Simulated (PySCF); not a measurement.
Gas-phase reaction: 3 ethylsilane + CCl₄ ⇌ CH₃SiHCl₂ + 2 SiHCl + 6 CH₃

Method: PySCF energies (xtb for GFN2) plus ideal-gas RRHO corrections (1 bar). † marks an energy on the PBE0/def2-TZVP geometry and frequencies; other levels use their own. MP2 and CCSD(T) freeze the core. Open shells (unrestricted): CH₃ (multiplicity 2); the rest are closed-shell singlets. GFN2 has no spin-polarisation term. SiHCl: computed as isolated molecules; such fragments, hydroxides, amides, oligomers or adducts are transient or little studied in the gas. MP2 isn't extrapolated to the basis-set limit. CCSD(T) isn't extrapolated to the basis-set limit.

```json
[
 {"level": "CCSD(T)/def2-SVP†", "ΔH°(298 K), kJ": "…"},
 {"level": "GFN2-xTB", "ΔH°(298 K), kJ": "1357"},
 {"level": "HF/def2-TZVP†", "ΔH°(298 K), kJ": "327"},
 {"level": "MP2/def2-SVP†", "ΔH°(298 K), kJ": "869"},
 {"level": "PBE0/def2-QZVP†", "ΔH°(298 K), kJ": "786"},
 {"level": "r2SCAN/def2-TZVP†", "ΔH°(298 K), kJ": "…"},
 {"level": "ωB97M-V/def2-TZVP†", "ΔH°(298 K), kJ": "…"},
 {"level": "ωB97X-V/def2-TZVP†", "ΔH°(298 K), kJ": "…"}
]
```

Fill in the missing entries.


- CCSD(T)/def2-SVP†, ΔH°(298 K), kJ: 803
- r2SCAN/def2-TZVP†, ΔH°(298 K), kJ: 730
- ωB97M-V/def2-TZVP†, ΔH°(298 K), kJ: 814
- ωB97X-V/def2-TZVP†, ΔH°(298 K), kJ: 862
